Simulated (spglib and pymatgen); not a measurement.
**KFeCl$_{4}$: one structure**

```cif
data_Cl16Fe4K4
_chemical_formula_sum 'K4 Fe4 Cl16'
_space_group_name_H-M_alt 'P21'
_space_group_IT_number 4
_space_group_name_Hall 'P 2yb'
_cell_length_a 7.35361
_cell_length_b 10.37093
_cell_length_c 9.26629
_cell_angle_alpha 90.000
_cell_angle_beta 94.547
_cell_angle_gamma 90.000
loop_
_atom_site_label
_atom_site_type_symbol
_atom_site_symmetry_multiplicity
_atom_site_Wyckoff_symbol
_atom_site_fract_x
_atom_site_fract_y
_atom_site_fract_z
_atom_site_occupancy
K1 K 2 a 0.57810 0.58640 0.05010 1
K2 K 2 a 0.07160 0.69630 0.55530 1
Fe1 Fe 2 a 0.49020 0.44090 0.56630 1
Fe2 Fe 2 a 0.00760 0.34360 0.93420 1
Cl1 Cl 2 a 0.53520 0.11160 0.29530 1
Cl2 Cl 2 a 0.22340 0.42190 0.44150 1
Cl3 Cl 2 a 0.70900 0.47160 0.42080 1
Cl4 Cl 2 a 0.03220 0.17610 0.79130 1
Cl5 Cl 2 a 0.06570 0.02040 0.18630 1
Cl6 Cl 2 a 0.79270 0.31050 0.08270 1
Cl7 Cl 2 a 0.55620 0.26650 0.69280 1
Cl8 Cl 2 a 0.27580 0.36430 0.05600 1
```

Problem. Treat the ions as point charges K +1, Fe +3, Cl -1: what are the Madelung potentials and the lattice sum per formula unit?

Solution. Ewald energy -60.06 eV per KFeCl4 (-5795 kJ/mol). Potentials: K (2a at 0.578, 0.586, 0.050) -8.45 V, K (2a at 0.072, 0.696, 0.555) -8.49 V, Fe (2a at 0.490, 0.441, 0.566) -23.47 V, Fe (2a at 0.008, 0.344, 0.934) -23.45 V, Cl (2a at 0.535, 0.112, 0.295) 10.41 V, Cl (2a at 0.223, 0.422, 0.442) 10.00 V, Cl (2a at 0.709, 0.472, 0.421) 9.59 V, Cl (2a at 0.032, 0.176, 0.791) 10.43 V, Cl (2a at 0.066, 0.020, 0.186) 11.30 V, Cl (2a at 0.793, 0.310, 0.083) 9.60 V, Cl (2a at 0.556, 0.266, 0.693) 11.22 V, Cl (2a at 0.276, 0.364, 0.056) 10.03 V (zero of potential: the cell average). This is the point-charge term alone, without repulsion, polarisation or covalency.

The structure is the DFT-relaxed one (GGA, GGA+U or r2SCAN) of Materials Project entry mp-28435. (spglib and pymatgen; tolerance 0.01 Å.)
